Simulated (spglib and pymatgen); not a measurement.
# BaCd2Pt structure problem

This cell was written in a non-standard basis with a shifted origin.

```cif
data_Ba2Cd4Pt2
_chemical_formula_sum 'Ba2 Cd4 Pt2'
_space_group_name_H-M_alt 'P 1'
_space_group_IT_number 1
_cell_length_a 9.47457
_cell_length_b 10.32809
_cell_length_c 4.48853
_cell_angle_alpha 77.450
_cell_angle_beta 61.722
_cell_angle_gamma 127.483
loop_
_space_group_symop_operation_xyz
  'x, y, z'
loop_
_atom_site_label
_atom_site_type_symbol
_atom_site_fract_x
_atom_site_fract_y
_atom_site_fract_z
_atom_site_occupancy
Ba1 Ba 0.03296 0.25255 0.36040 1
Ba2 Ba 0.30236 0.02195 0.20630 1
Cd1 Cd 0.54583 0.45907 0.24427 1
Cd2 Cd 0.93313 0.45907 0.85697 1
Cd3 Cd 0.40219 0.81543 0.70973 1
Cd4 Cd 0.78949 0.81543 0.32243 1
Pt1 Pt 0.47340 0.69299 0.19974 1
Pt2 Pt 0.86192 0.58151 0.36696 1
```

**Question.** What is the symmetry of this crystal? Give space group, standard cell and sites.

**Answer.** Orthorhombic, point group mmm, Pearson symbol oS16; the primitive cell holds 8 atoms. Sites, in one of the equivalent choices of origin:

Space group Cmcm (No. 63); a = 4.489 Å, b = 11.316 Å, c = 8.344 Å, α = β = γ = 90.00°

```tsv
atom	site	symmetry	x	y	z
Ba	4c	m2m	0.0000	0.4424	0.2500
Cd	8f	m..	0.0000	0.1609	0.0564
Pt	4c	m2m	0.0000	0.7221	0.2500
```

Structure: Materials Project mp-1078435, relaxed with DFT. By spglib and pymatgen, symprec 0.01 Å.
